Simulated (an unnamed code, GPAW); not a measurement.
# Screening of a field by 2H-TaOSe bilayer, 3R (AB), part 2 of 3

How does 2H-TaOSe bilayer, 3R (AB) screen a perpendicular field?

GPAW 26.7.0 and the unnamed code; unnamed-code plane waves; layer without images along its normal, relaxation of atoms and in-plane cell, with D3(BJ) dispersion (the session's first sound run).

So far. Step 2 (Relaxation): The relaxation lowered the energy of the cell by 1.18 eV.

### Step 3. Plane waves, PBE

With the geometry fixed, the planar mean of the potential gives the vacuum level on each side.

This step: GPAW, PAW setups; slab in vacuum (GPAW 26.7.0).

The cell differs from the one that the last finished run ended in (c 42.529 → 24.525 Å).

The input, run.py:

```python
import json
import numpy as np
from ase import Atoms
from gpaw import GPAW, PW

slab = Atoms(
    ['Se', 'Ta', 'O', 'Se', 'Ta', 'O'],
    positions=[
        [0.00000, 1.84291, 8.00000],
        [-0.00000, -0.00000, 9.80741],
        [0.00000, 1.84291, 10.83776],
        [1.59600, 0.92145, 13.68500],
        [0.00000, 1.84291, 15.49420],
        [1.59600, 0.92145, 16.52475]],
    cell=[[3.19201, 0.0, -0.0], [-1.596, 2.76436, 0.0], [-0.0, 0.0, 24.5248]],
    pbc=[True, True, False])

slab.calc = GPAW(mode=PW(500), xc='PBE', kpts={'size': (12, 12, 1), 'gamma': True},
                 occupations={'name': 'fermi-dirac', 'width': 0.05}, nbands='160%',
                 convergence={'density': 1e-05}, maxiter=200,
                 poissonsolver={'dipolelayer': 'xy'},
                 symmetry={'tolerance': 1e-3}, txt='slab.txt')
result = {}
energy = slab.get_potential_energy()
fermi = slab.calc.get_fermi_level()
v = slab.calc.get_electrostatic_potential().mean((0, 1)) - fermi
n = slab.calc.get_pseudo_density().mean((0, 1))
L = slab.cell[2, 2]
z = np.arange(len(v)) * L / len(v)
low, high = slab.positions[:, 2].min(), slab.positions[:, 2].max()
below, above = np.interp([low - 5.8, high + 5.8], z, v)
slopes = [np.interp(x, z, np.gradient(v, z)) for x in (low - 5.8, high + 5.8)]
eps = np.array([[slab.calc.get_eigenvalues(k, s) for k in range(len(slab.calc.get_ibz_k_points()))]
                for s in range(slab.calc.get_number_of_spins())]) - fermi
top, bottom = eps[eps < 0].max(), eps[eps > 0].min()
dipole = slab.get_dipole_moment()[2]
print(f'energy {energy:.4f} eV, Fermi level {fermi:.4f} eV, dipole {dipole:.5f} e A')
print(f'potential 5.8 A off the faces, from the Fermi level: lower {below:.4f} eV, upper {above:.4f} eV')
print(f'slope of the potential there: lower {slopes[0]:.5f}, upper {slopes[1]:.5f} eV/A')
print(f'nearest levels on the mesh: {top:.4f} and {bottom:.4f} eV')
print('magnetic moment', round(slab.get_magnetic_moment(), 3))
result.update(energy=energy, fermi=fermi, dipole=dipole, below=below, above=above, slopes=slopes, edges=[top, bottom],
              z=z.tolist(), v=v.tolist(), n=n.tolist(), positions=slab.positions.tolist(),
              forces=slab.get_forces(apply_constraint=False).tolist(), moments=slab.get_magnetic_moments().tolist())
json.dump(result, open('result.json', 'w'))
```

The run is started by

```
OMP_NUM_THREADS=1 OPENBLAS_NUM_THREADS=1 python run.py
```

The program printed:

```text
energy -44.9335 eV, Fermi level 0.8228 eV, dipole -0.02038 e A
potential 5.8 A off the faces, from the Fermi level: lower 5.1306 eV, upper 5.5536 eV
slope of the potential there: lower 0.00017, upper 0.00034 eV/A
nearest levels on the mesh: -0.0132 and 0.0012 eV
magnetic moment 0.0
```

Numbers from this step:

| Item | Value |
| --- | --- |
| dipole along the normal | -0.02038 e·Å |
| levels nearest the Fermi level on the mesh | -0.01316, 0.001150 eV from the Fermi level |
| upper work function | 5.554 eV |
| lower work function | 5.131 eV |

Electrostatic potential energy of an electron (without an applied field's), less the Fermi level, planar mean against z:

z (Å), electrostatic potential energy of an electron (without an applied field's), less the Fermi level, planar mean (eV) and a bar from the least value:
```
      0.0        5.3 ##############################
      0.5        5.1 ##############################
      1.0        5.1 ##############################
      1.5        5.1 ##############################
      2.0        5.1 ##############################
      2.5        5.1 ##############################
      3.0        5.1 ##############################
      3.5        5.1 ##############################
      4.0        5.1 ##############################
      4.5        5.1 ##############################
      5.0        5.1 ##############################
      5.5        5.1 ##############################
      6.0        5.0 #############################
      6.5        4.5 #############################
      7.0        2.3 ###########################
      7.5       -6.9 #################
      8.0      -21.8 #
      8.5       -8.6 ###############
      9.0       -5.8 ##################
      9.5      -18.2 #####
     10.0      -21.1 ##
     10.5      -11.6 ############
     11.0       -7.8 ################
     11.5        3.0 ###########################
     12.0        4.6 #############################
     12.5        3.5 ############################
     13.0       -2.1 ######################
     13.5      -18.5 #####
     14.0      -14.4 #########
     14.5       -4.6 ###################
     15.0      -12.7 ###########
     15.5      -23.2 
     16.0      -13.8 ##########
     16.5      -11.9 ############
     17.0        0.7 #########################
     17.5        4.8 #############################
     18.0        5.4 ##############################
     18.5        5.5 ##############################
     19.0        5.5 ##############################
     19.5        5.6 ##############################
     20.0        5.6 ##############################
     20.5        5.6 ##############################
     21.0        5.6 ##############################
     21.5        5.6 ##############################
     22.0        5.6 ##############################
     22.5        5.6 ##############################
     23.0        5.6 ##############################
     23.5        5.6 ##############################
     24.0        5.6 ##############################
```

The pseudo valence density, planar mean oscillates, so the rows of the table below give means over windows of 1 Å about each position, cut where the curve ends. Its maxima inside the range that stand out by 2 % of the span (Å: e/Å³): 7.7: 0.402, 8.4: 0.488, 9.8: 1.33, 10.7: 0.899, 13.2: 0.399, 14.2: 0.485, 15.5: 1.34, 16.5: 0.903. Its minima: 8.0: 0.236, 8.8: 0.416, 10.3: 0.809, 12.1: 0.0440, 13.6: 0.239, 14.6: 0.409, 16.1: 0.799.

Pseudo valence density, planar mean against z; means over each step:

```tsv
z (Å)	pseudo valence density, planar mean (e/Å³)
4	2.3e-5
5	4.9e-4
6	0.0104
7	0.168
8	0.358
9	0.531
10	1.06
11	0.655
12	0.0773
13	0.265
14	0.384
15	0.749
16	0.972
17	0.418
18	0.0161
19	4.6e-4
20	1.6e-5
```

Force by atom:

```tsv
atom	x (eV/Å)	y (eV/Å)	z (eV/Å)	size
Se1	0.000	0.000	-0.146	0.146
Ta2	0.000	0.000	-0.103	0.103
O3	0.000	0.000	0.094	0.094
Se4	0.000	0.000	-0.001	0.001
Ta5	0.000	0.000	0.083	0.083
O6	0.000	0.000	0.054	0.054
```

The potential is flat to 3.4e-4 eV/Å where it is read, so the vacuum is wide enough. The geometry is the other program's minimum (found with a dispersion term); here the largest force on a free atom is 0.15 eV/Å.

### Step 4. Field on

A uniform field along the normal polarises the slab; the atoms stay fixed, so this is the electronic response alone.

Edit run.py of step 3 so:

```diff
@@ -4,2 +4,3 @@
 from gpaw import GPAW, PW
+from gpaw.external import ConstantElectricField
 
@@ -21,2 +22,3 @@
                  poissonsolver={'dipolelayer': 'xy'},
+                 external=ConstantElectricField(-0.2, [0, 0, 1]),
                  symmetry={'tolerance': 1e-3}, txt='slab.txt')
```

The program printed:

```text
energy -44.9477 eV, Fermi level 0.8515 eV, dipole -0.12010 e A
potential 5.8 A off the faces, from the Fermi level: lower 4.0597 eV, upper 6.5214 eV
slope of the potential there: lower 0.00017, upper 0.00034 eV/A
nearest levels on the mesh: -0.0138 and 0.0038 eV
magnetic moment 0.0
```

This step gave:

- dipole along the normal: -0.1201 e·Å
- levels nearest the Fermi level on the mesh: -0.01379, 0.003850 eV from the Fermi level
- potential below the slab, the applied field's own ramp left out: 4.060 eV from the Fermi level
- potential above the slab, the applied field's own ramp left out: 6.521 eV from the Fermi level

Table of electrostatic potential energy of an electron (without an applied field's), less the Fermi level, planar mean by z:

```tsv
z (Å)	electrostatic potential energy of an electron (without an applied field's), less the Fermi level, planar mean (eV)
0.0	5.29
0.5	4.06
1.0	4.06
1.5	4.06
2.0	4.06
2.5	4.06
3.0	4.06
3.5	4.06
4.0	4.06
4.5	4.06
5.0	4.05
5.5	4.03
6.0	3.93
6.5	3.47
7.0	1.28
7.5	-7.84
8.0	-22.7
8.5	-9.34
9.0	-6.41
9.5	-18.7
10.0	-21.6
10.5	-12.0
11.0	-8.08
11.5	2.83
12.0	4.55
12.5	3.58
13.0	-1.95
13.5	-18.2
14.0	-14.0
14.5	-4.18
15.0	-12.1
15.5	-22.5
16.0	-13.1
16.5	-11.1
17.0	1.63
17.5	5.72
18.0	6.38
18.5	6.49
19.0	6.51
19.5	6.52
20.0	6.52
20.5	6.52
21.0	6.52
21.5	6.52
22.0	6.52
22.5	6.52
23.0	6.52
23.5	6.52
24.0	6.52
```

Force by atom:

```tsv
atom	x (eV/Å)	y (eV/Å)	z (eV/Å)	size
Se1	0.000	0.000	-0.156	0.156
Ta2	0.000	0.000	-0.099	0.099
O3	0.000	0.000	0.100	0.100
Se4	0.000	0.000	0.013	0.013
Ta5	0.000	0.000	0.003	0.003
O6	0.000	0.000	0.121	0.121
```

The dipole is now -0.120 e Å, against -0.020 in the run without a field.

### Step 5. Field on

Edit run.py of step 4 so:

```diff
@@ -22,3 +22,3 @@
                  poissonsolver={'dipolelayer': 'xy'},
-                 external=ConstantElectricField(-0.2, [0, 0, 1]),
+                 external=ConstantElectricField(-0.1, [0, 0, 1]),
                  symmetry={'tolerance': 1e-3}, txt='slab.txt')
```

The program printed:

```text
energy -44.9381 eV, Fermi level 0.8374 eV, dipole -0.07039 e A
potential 5.8 A off the faces, from the Fermi level: lower 4.5947 eV, upper 6.0372 eV
slope of the potential there: lower 0.00016, upper 0.00034 eV/A
nearest levels on the mesh: -0.0135 and 0.0025 eV
magnetic moment 0.0
```

Numbers from this step:

```
dipole along the normal                                         : -0.07039 e·Å
levels nearest the Fermi level on the mesh                      : -0.01348, 0.002534 eV from the Fermi level
potential below the slab, the applied field's own ramp left out : 4.595 eV from the Fermi level
potential above the slab, the applied field's own ramp left out : 6.037 eV from the Fermi level
```

Table of electrostatic potential energy of an electron (without an applied field's), less the Fermi level, planar mean by z:

z (Å), electrostatic potential energy of an electron (without an applied field's), less the Fermi level, planar mean (eV) and a bar from the least value:
```
      0.0        5.3 #############################
      0.5        4.6 ############################
      1.0        4.6 ############################
      1.5        4.6 ############################
      2.0        4.6 ############################
      2.5        4.6 ############################
      3.0        4.6 ############################
      3.5        4.6 ############################
      4.0        4.6 ############################
      4.5        4.6 ############################
      5.0        4.6 ############################
      5.5        4.6 ############################
      6.0        4.5 ############################
      6.5        4.0 ############################
      7.0        1.8 ##########################
      7.5       -7.4 ################
      8.0      -22.2 #
      8.5       -9.0 ##############
      9.0       -6.1 #################
      9.5      -18.4 #####
     10.0      -21.4 ##
     10.5      -11.8 ###########
     11.0       -7.9 ###############
     11.5        2.9 ###########################
     12.0        4.6 ############################
     12.5        3.6 ###########################
     13.0       -2.0 ######################
     13.5      -18.4 #####
     14.0      -14.2 #########
     14.5       -4.4 ###################
     15.0      -12.4 ###########
     15.5      -22.8 
     16.0      -13.5 ##########
     16.5      -11.5 ############
     17.0        1.2 #########################
     17.5        5.3 #############################
     18.0        5.9 ##############################
     18.5        6.0 ##############################
     19.0        6.0 ##############################
     19.5        6.0 ##############################
     20.0        6.0 ##############################
     20.5        6.0 ##############################
     21.0        6.0 ##############################
     21.5        6.0 ##############################
     22.0        6.0 ##############################
     22.5        6.0 ##############################
     23.0        6.0 ##############################
     23.5        6.0 ##############################
     24.0        6.0 ##############################
```

Force by atom:

```tsv
atom	x (eV/Å)	y (eV/Å)	z (eV/Å)	size
Se1	0.000	0.000	-0.150	0.150
Ta2	0.000	0.000	-0.101	0.101
O3	0.000	0.000	0.097	0.097
Se4	0.000	0.000	0.007	0.007
Ta5	0.000	0.000	0.043	0.043
O6	0.000	0.000	0.087	0.087
```

The dipole is now -0.0704 e Å, against -0.020 in the run without a field.

### Step 6. In a field

Edit run.py of step 5 so:

```diff
@@ -22,3 +22,3 @@
                  poissonsolver={'dipolelayer': 'xy'},
-                 external=ConstantElectricField(-0.1, [0, 0, 1]),
+                 external=ConstantElectricField(-0.05, [0, 0, 1]),
                  symmetry={'tolerance': 1e-3}, txt='slab.txt')
```

The program printed:

```text
energy -44.9352 eV, Fermi level 0.8302 eV, dipole -0.04554 e A
potential 5.8 A off the faces, from the Fermi level: lower 4.8624 eV, upper 5.7952 eV
slope of the potential there: lower 0.00017, upper 0.00034 eV/A
nearest levels on the mesh: -0.0133 and 0.0019 eV
magnetic moment 0.0
```

The electrostatic potential energy of an electron (without an applied field's), less the Fermi level, planar mean oscillates, so the rows of the table below give means over windows of 1 Å about each position, cut where the curve ends. Its maxima inside the range that stand out by 2 % of the span (Å: eV): 8.8: -4.74, 10.5: -11.5, 12.0: 4.59, 14.5: -4.50, 16.2: -11.3. Its minima: 8.0: -22.1, 9.8: -23.3, 10.7: -12.4, 13.7: -22.0, 15.5: -23.0, 16.5: -12.0.

Electrostatic potential energy of an electron (without an applied field's), less the Fermi level, planar mean against z; means over each step:

z (Å), electrostatic potential energy of an electron (without an applied field's), less the Fermi level, planar mean (eV) and a bar from the least value:
```
        0        5.0 #############################
        1        4.9 #############################
        2        4.9 #############################
        3        4.9 #############################
        4        4.9 #############################
        5        4.9 #############################
        6        4.7 #############################
        7        0.9 ########################
        8      -16.1 ###
        9       -8.6 ############
       10      -18.8 
       11       -6.3 ###############
       12        4.2 ############################
       13       -4.0 ##################
       14      -13.7 ######
       15      -13.2 #######
       16      -15.5 ####
       17       -1.0 ######################
       18        5.6 ##############################
       19        5.8 ##############################
       20        5.8 ##############################
       21        5.8 ##############################
       22        5.8 ##############################
       23        5.8 ##############################
       24        5.7 ##############################
```

### Step 7. In a field

Edit run.py of step 6 so:

```diff
@@ -22,3 +22,3 @@
                  poissonsolver={'dipolelayer': 'xy'},
-                 external=ConstantElectricField(-0.05, [0, 0, 1]),
+                 external=ConstantElectricField(0.05, [0, 0, 1]),
                  symmetry={'tolerance': 1e-3}, txt='slab.txt')
```

The program printed:

```text
energy -44.9331 eV, Fermi level 0.8153 eV, dipole 0.00418 e A
potential 5.8 A off the faces, from the Fermi level: lower 5.3988 eV, upper 5.3121 eV
slope of the potential there: lower 0.00017, upper 0.00034 eV/A
nearest levels on the mesh: -0.0130 and 0.0005 eV
magnetic moment 0.0
```

### Step 8. Field on

Edit run.py of step 7 so:

```diff
@@ -22,3 +22,3 @@
                  poissonsolver={'dipolelayer': 'xy'},
-                 external=ConstantElectricField(0.05, [0, 0, 1]),
+                 external=ConstantElectricField(0.1, [0, 0, 1]),
                  symmetry={'tolerance': 1e-3}, txt='slab.txt')
```

The program printed:

```text
energy -44.9339 eV, Fermi level 0.8078 eV, dipole 0.02907 e A
potential 5.8 A off the faces, from the Fermi level: lower 5.6677 eV, upper 5.0705 eV
slope of the potential there: lower 0.00017, upper 0.00034 eV/A
nearest levels on the mesh: -0.0004 and 0.0073 eV
magnetic moment 0.0
```

The dipole is now 0.0291 e Å, against -0.020 in the run without a field.

### Step 9. In a field

Edit run.py of step 8 so:

```diff
@@ -22,3 +22,3 @@
                  poissonsolver={'dipolelayer': 'xy'},
-                 external=ConstantElectricField(0.1, [0, 0, 1]),
+                 external=ConstantElectricField(0.2, [0, 0, 1]),
                  symmetry={'tolerance': 1e-3}, txt='slab.txt')
```

The program printed:

```text
energy -44.9393 eV, Fermi level 0.7922 eV, dipole 0.07881 e A
potential 5.8 A off the faces, from the Fermi level: lower 6.2057 eV, upper 4.5885 eV
slope of the potential there: lower 0.00017, upper 0.00034 eV/A
nearest levels on the mesh: -0.0015 and 0.0070 eV
magnetic moment 0.0
```

The dipole is now 0.0788 e Å, against -0.020 in the run without a field.

(Continued in part 3 of 3.)

[Logs are printed without paths, hosts, clocks, repeated set-up lines and the standing remarks that a program may print on its own settings, such as how far it seeks lower states.]

[Hosts, paths, dates, database ids (printed as entryN), source tags and the programs' standing remarks are cut or masked in the printed files.]
